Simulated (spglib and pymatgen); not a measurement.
This cell was written in a non-standard basis with a shifted origin.

```xyz
24
Lattice="10.2458 5.3343 7.0857 -10.2458 0.0000 -7.0857 -10.2458 -5.3343 0.0000" Properties=species:S:1:pos:R:3 pbc="T T T"
Cl    -4.9899    -1.6117     0.3716
Cl    -7.2061     1.0554    -0.5827
Cl   -10.1128    -1.6117    -4.1256
Cl    -2.0832     1.0554     3.9144
O      3.1259     2.3569     2.7578
O     -4.6777     1.0554     1.7463
O     -7.1199    -0.2462    -4.3279
O     -1.9970    -0.2462     0.5739
O     -1.9970     2.3569     0.5739
O     -5.0761     2.4210    -2.9690
O     -7.5183    -1.6117    -1.9575
O    -10.1990    -0.3102    -0.7850
O    -10.1990    -2.9133    -0.7850
O      0.4452     1.0554     1.5854
O     -5.0761    -0.3102    -2.9690
O    -12.6412    -1.6117    -1.7965
Sr    -4.1642     1.0554    -0.7926
Sr    -8.0318    -1.6117     0.5815
Sr   -13.1547    -1.6117    -4.3355
Sr     0.9587     1.0554     4.1243
V     -0.5891     1.0554     0.3066
V    -15.9578    -4.2789    -4.0606
V      3.7619     3.7225     3.8494
V     -1.3611     3.7225    -0.5178
```

Q: Reduce this cell to its standard setting and name the space group.

A: Orthorhombic, point group mmm, Pearson symbol oP24; the primitive cell holds 24 atoms. Sites, in one of the equivalent choices of origin:

Space group Pnma (No. 62); a = 10.246 Å, b = 5.334 Å, c = 7.086 Å, α = β = γ = 90.00°

```
atom  site  symmetry       x       y       z
----  ----  --------  ------  ------  ------
Sr      4c       .m.  0.1887  0.2500  0.0970
V       4c       .m.  0.0377  0.2500  0.5582
Cl      4c       .m.  0.3918  0.2500  0.4327
O       4c       .m.  0.1386  0.2500  0.7386
O       8d         1  0.0997  0.5060  0.4041
```

Structure: Materials Project mp-558871, relaxed with DFT. By spglib and pymatgen, symprec 0.01 Å.
